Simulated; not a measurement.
# Core levels in a random alloy: Al20Rh7 (Rh on 26 % of the Al sites, one arrangement), part 3 of 3

What do XPS lines of Al20Rh7 (Rh on 26 % of the Al sites, one arrangement) look like, site by site?

DFT, PBE, plane-wave PAW, default files, scalar-relativistic.

So far. Step 3 (Valence states): The largest force component on a free atom is 0.029 eV/Å, so the atoms are at rest for these settings too. At the Fermi level the DOS is 8.97 states/eV a cell, and on the broadened curves Al 3p holds 45 % of the total there.

### 4. Core levels by total-energy differences

XPS shifts tell sites apart. Each chosen atom gets a core hole in a self-consistent pass of its own.

Contents of input.yaml:

```yaml
crystal:
  lattice:
    - [0.0, 5.9843316114, 5.9843316114]
    - [5.9843316114, 0.0, 5.9843316114]
    - [5.9843316114, 5.9843316114, 0.0]
  atoms:
    - { symbol: Al, position: [0.0067601612, -0.0123795562, 0.0089925104] }
    - { symbol: Al, position: [0.0839653701, -0.0339483972, 0.319589625] }
    - { symbol: Al, position: [-0.0032235794, 0.0017155189, 0.6732805983] }
    - { symbol: Al, position: [0.0146694364, 0.3158516428, -0.0018778301] }
    - { symbol: Rh_h, position: [-0.0261059592, 0.3006059402, 0.3551490502] }
    - { symbol: Al, position: [-0.0070077844, 0.3534092069, 0.6406108213] }
    - { symbol: Al, position: [-0.007055393, 0.6294424518, 0.0770148157] }
    - { symbol: Rh, position: [-0.0178274788, 0.6976503979, 0.3535244241] }
    - { symbol: Al, position: [0.0012841802, 0.6607523974, 0.668795334] }
    - { symbol: Rh, position: [0.3377563758, -0.0092079143, -0.0171883107] }
    - { symbol: Rh, position: [0.3510353405, 0.0299707049, 0.3419839235] }
    - { symbol: Al, position: [0.3248818835, 0.0296900045, 0.6649819791] }
    - { symbol: Al, position: [0.3282829303, 0.309289788, 0.0069457292] }
    - { symbol: Al_h, position: [0.3040379012, 0.3584920808, 0.3282623033] }
    - { symbol: Rh_h, position: [0.3133167832, 0.3562302262, 0.682194242] }
    - { symbol: Al_h, position: [0.3395157196, 0.6715219666, -0.0116091847] }
    - { symbol: Rh_h, position: [0.3679701459, 0.631457655, 0.2962077849] }
    - { symbol: Al, position: [0.3396420626, 0.6872608547, 0.5951444636] }
    - { symbol: Al, position: [0.6431998453, -0.017689028, 0.0328820093] }
    - { symbol: Al, position: [0.6738755056, -0.0032455871, 0.3358895014] }
    - { symbol: Al, position: [0.6416096383, 0.0164554045, 0.681612254] }
    - { symbol: Al_h, position: [0.6790285569, 0.328880839, -0.0153493805] }
    - { symbol: Al, position: [0.6595062898, 0.3368809221, 0.3393921592] }
    - { symbol: Al, position: [0.6535535469, 0.349980372, 0.6539136693] }
    - { symbol: Al, position: [0.6643016017, 0.6684946751, 0.0072109972] }
    - { symbol: Rh, position: [0.6672391185, 0.6675126246, 0.3361764089] }
    - { symbol: Al, position: [0.6657878015, 0.6749248088, 0.6462701022] }
kpoints:
  mp_grid: { grid: [4, 4, 4] }
scf:
  occupations: { method: fermi_dirac, width: 0.08 }
  n_extra_bands: 27
hamiltonian:
  xc: pbe
  pseudopotentials: { kind: paw }
output:
  forces: true
  core_levels:
    shells: { Al_h: "2p", Rh_h: "3d" }
    counted_from: fermi_level
    add_spin: false
```

Run with:

```bash
dft run input.yaml --threads 4 --pin off --max-ram 14336MiB --backend cpu --events-out ev --progress --plain --runs-dir out
```

Numbers of over 12 decimals in the logs are rounded to 6 here.

The program printed:

```text
[...]
Crystal: 27 atoms, lattice volume = 428.624 Å³
Basis set: ecut = 420 eV, 8363 PW (Γ), exchange–correlation on 120×120×120 points (8 copies of the dense FFT grid, shifted against one another)
Bands: 117, of which v1, the nominal top of the filled ones, is band 90 counted from 1 (89 counted from 0)
Symmetry: 1 space group operations
[...]
k-points: 36 of 64 (time reversal used)
[...]
SCF iter   1: F=—  HF=-55582.880820 eV  |F-HF|=—  |Δ(HF+E_count)|=         —  Δρ=4.41e-3  dr2=8.33e-2  ethr=1.77e-3  ⟨swp⟩=6.2  Hψ=16792  notcnv=0  defer=117
[...]
SCF iter   7: F=-55582.876475 eV  HF=-55582.876475 eV  |F-HF|=1.52e-8  |Δ(HF+E_count)|=   2.16e-8  Δρ=2.61e-6  dr2=2.66e-8  ethr=5.59e-11  ⟨swp⟩=10.1  Hψ=15756  notcnv=0
SCF 1 converged in 7 iterations: F = -55582.876475 eV  dr2 = 2.66e-8
[...]
── core hole 1/6: 3d of Rh_h 4 ──
── 3d of Rh_h 4: 306.654 eV over the cell without the hole, in 10 iterations ──
── core hole 2/6: 2p of Al_h 13 ──
── 2p of Al_h 13: 72.964 eV over the cell without the hole, in 10 iterations ──
── core hole 3/6: 3d of Rh_h 14 ──
── 3d of Rh_h 14: 306.707 eV over the cell without the hole, in 10 iterations ──
── core hole 4/6: 2p of Al_h 15 ──
── 2p of Al_h 15: 72.872 eV over the cell without the hole, in 10 iterations ──
── core hole 5/6: 3d of Rh_h 16 ──
── 3d of Rh_h 16: 306.573 eV over the cell without the hole, in 10 iterations ──
── core hole 6/6: 2p of Al_h 21 ──
── 2p of Al_h 21: 72.970 eV over the cell without the hole, in 10 iterations ──
SCF converged after 7 iterations
Free energy (F): -55582.876475 eV
[...]
Internal energy: -55582.686460 eV  (E = F + TS)
E sigma→0 (E₀):  -55582.781467 eV
Entropy (-TS):   -0.190015 eV (-7.038 meV/atom)
Fermi energy:    10.904353 eV
[...]
--- Forces (eV/Å), atoms counted from 1 ---
  atom   1  Al      -0.01331769    -0.00396802     0.01165613
  atom   2  Al      -0.01028815     0.01118858     0.00647946
  atom   3  Al      -0.00604735    -0.00992266    -0.00363968
  atom   4  Al      -0.00239484    -0.00975170    -0.00404322
  atom   5  Rh_h    -0.01877375     0.00579110     0.00751751
  atom   6  Al      -0.00266991     0.00636662     0.00496260
  atom   7  Al       0.02876535    -0.00861320    -0.01595039
  atom   8  Rh      -0.01000587    -0.01919061     0.00441186
  atom   9  Al       0.01270308     0.00779167     0.00160454
  atom  10  Rh       0.02478907    -0.00561556    -0.02540060
  atom  11  Rh      -0.00504302    -0.00340772    -0.02738594
  atom  12  Al       0.00341814    -0.00754158     0.01662083
  atom  13  Al       0.00548713    -0.00331762     0.00435883
  atom  14  Al_h    -0.00750888     0.00593671     0.00120809
  atom  15  Rh_h     0.00944772     0.01800445     0.00887394
  atom  16  Al_h    -0.00686845     0.01011316    -0.01018729
  atom  17  Rh_h     0.01366873    -0.00965058    -0.01155808
  atom  18  Al      -0.01057900     0.00432736     0.00164436
  atom  19  Al       0.00234130     0.00799410    -0.00108011
  atom  20  Al       0.00489662    -0.01660072     0.00865173
  atom  21  Al       0.00863981     0.00817211     0.00268108
  atom  22  Al_h    -0.00883050    -0.00791009    -0.00818803
  atom  23  Al       0.01207670     0.00446746    -0.00745940
  atom  24  Al      -0.00075464     0.00537874    -0.00121745
  atom  25  Al      -0.01949110     0.01389147     0.02926987
  atom  26  Rh      -0.01988729    -0.00635197     0.01257889
  atom  27  Al       0.01629187     0.00240002    -0.00643067
  max |Σ_I F_I| component: 6.51e-5 eV/Å
--- Band table (eV; the first three rows and the last of 36) ---
  k-point 0: bands = [... 86 lower, 10.5538, 10.6726, 10.7711, 11.0127, 11.2094, 11.3918, 11.6225, 11.9584, ... 23 higher]
  k-point 1: bands = [... 86 lower, 10.4239, 10.5161, 10.7679, 10.8717, 11.1467, 11.4698, 11.5669, 11.7847, ... 23 higher]
  k-point 2: bands = [... 86 lower, 10.2209, 10.4417, 10.4992, 10.6639, 10.9732, 11.1861, 11.4526, 11.7683, ... 23 higher]
  k-point 35: bands = [... 86 lower, 10.4412, 10.4568, 10.5852, 10.7601, 10.9578, 11.0475, 11.2330, 11.3830, ... 23 higher]
--- Core levels from the Fermi level (as output.core_levels.counted_from types it; a hole's nearest image at 8.5 Å) ---
  the holes have no spin, as output.core_levels.add_spin types it
  atom         alike  shell      binding/eV   shift/eV difference/eV images/eV   SCF
  Rh_h 4           1     3d         306.654     +0.000       306.654         –    10
  Al_h 13          1     2p          72.964     +0.000        72.964         –    10
  Rh_h 14          1     3d         306.707     +0.053       306.707         –    10
  Al_h 15          1     2p          72.872     -0.092        72.872         –    10
  Rh_h 16          1     3d         306.573     -0.081       306.573         –    10
  Al_h 21          1     2p          72.970     +0.006        72.970         –    10
  the dataset of Rh_h with a 3d hole: scattering error 0.003 eV; free atom: scalar-relativistic, large and small components
  the two lines of Rh_h's 3d: 3d3/2 +2.836 eV and 3d5/2 -1.890 eV off its levels, 2 : 3 in strength
  the dataset of Al_h with a 2p hole: scattering error 0.001 eV (0.004 eV in the local channel); free atom: scalar-relativistic, large and small components
  the two lines of Al_h's 2p: 2p1/2 +0.276 eV and 2p3/2 -0.138 eV off its levels, 1 : 2 in strength
```

Run time: 9.2 min. Hardware: 4 threads of Arm Neoverse V1, shared host; peak memory 2.2 GiB.

Each level is the free energy with the hole less that without it. The electron goes to the Fermi level, so the difference is a binding energy from E_F. The hole's nearest image is 8.5 Å away, and the holes carry no spin, so absolute levels are rough.

```csv
atom,region,shell,level (eV),shift (eV),j lines (eV),doubts
Rh5,-,3d,306.65,+0.08,309.49 / 304.76,-
Al14,-,2p,72.96,-0.01,73.24 / 72.83,-
Rh15,-,3d,306.71,+0.13,309.54 / 304.82,-
Al16,-,2p,72.87,-0.10,73.15 / 72.73,-
Rh17,-,3d,306.57,+0.00,309.41 / 304.68,-
Al22,-,2p,72.97,+0.00,73.25 / 72.83,-
```

Levels of p, d and f shells are means over their two j lines, weighted by degeneracy; the splitting comes from the atom's own solve. Shifts count from the last listed atom of each element.

The Rh 3d lines of the listed atoms alone (other atoms of the cell aren't counted), as Gaussians 0.5 eV wide, no depth weighting. The intensity by Rh 3d level; read off at these points:

```csv
Rh 3d level (eV),intensity (%)
303.75,0.00285
304.00,0.274
304.25,7.23
304.50,51.1
304.75,99.8
305.00,53.6
305.25,7.80
305.50,0.307
305.75,0.00304
306.00,0
306.25,0
306.50,0
306.75,0
307.00,0
307.25,0
307.50,0
307.75,0
308.00,0
308.25,0
308.50,0.00312
308.75,0.268
309.00,6.11
309.25,38.4
309.50,66.4
309.75,31.4
310.00,4.05
310.25,0.138
310.50,0.00127
```

The Al 2p lines of the listed atoms alone (other atoms of the cell aren't counted), as Gaussians 0.3 eV wide, no depth weighting. Table of intensity by Al 2p level; read off at these points:

```csv
Al 2p level (eV),intensity (%)
72.2,0.00587
72.4,1.39
72.6,34.3
72.8,99.9
73.0,47.3
73.2,50.5
73.4,19.1
73.6,0.739
73.8,0.00267
```

### 5. Outcome

```
spread of the Rh level over the listed sites                 : 0.13 eV
spread of the Al level over the listed sites                 : 0.10 eV
strongest listed peak within 13 eV of the zero, at 1486.7 eV : 3.0 eV binding, mostly Rh 4d
strongest listed peak within 13 eV of the zero, at 21.2 eV   : 3.0 eV binding, mostly Rh 4d
Rh 4d centre of the filled part                              : -2.77 eV (8.5 states an atom)
```

Over the listed sites the core levels spread as follows: Rh 0.13 eV and Al 0.10 eV. At 21.2 eV the valence spectrum has its highest listed peaks within 10.8 eV at 1.6 eV (Rh 4d) and 3.0 eV (Rh 4d). At 1486.7 eV the valence spectrum has its highest listed peaks within 11.8 eV at 1.6 eV (Rh 4d) and 3.0 eV (Rh 4d). The shell named is the one with most of the intensity, cross sections included, not always the one with most states there. In the main run, from 1486.7 eV towards hard X-rays the Al 3s share grows by 18 points, as its cross section falls more slowly with photon energy than those of the shells it gains on. Shifts mix charge transfer, volume and screening, so their sign doesn't give the direction of charge flow by itself.

[Logs are printed without paths, hosts, clocks, repeated set-up lines and the standing remarks that a program may print on its own settings, such as how far it seeks lower states.]

[Hosts, paths, dates, database ids (printed as entryN), source tags and the programs' standing remarks are cut or masked in the printed files.]

[Maps of the electrostatic potential energy from the program leave out the sawtooth potential of an applied field or a dipole correction, so their vacuum need not be flat; work functions include it.]
